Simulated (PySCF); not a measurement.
Gas-phase reaction: C₂F₆ + 2 CH₃CCl₃ + 3 F₂ ⇌ 6 CHClF₂

Energies from PySCF (xtb for GFN2), thermal terms from the rigid-rotor harmonic-oscillator model, ideal gas at 1 bar. † marks an energy on the PBE0/def2-TZVP geometry and frequencies; other levels use their own. 6-31G* has spherical d functions here. All species are closed-shell singlets.

HF/6-31G* gives ΔH°(298 K) = -1417 kJ.

Task: What do LDA/def2-TZVP†, GFN2-xTB, PBE0/def2-SVP† give?

Result: LDA/def2-TZVP†: -1315 kJ; GFN2-xTB: -977 kJ; PBE0/def2-SVP†: -1319 kJ. For scale, ΔH°(298 K) is -1417 kJ at this level, -1299 kJ at ωB97M-V/def2-TZVP†, and runs from -1496 to -977 kJ over the 19 levels computed († marks an energy on the PBE0/def2-TZVP geometry).
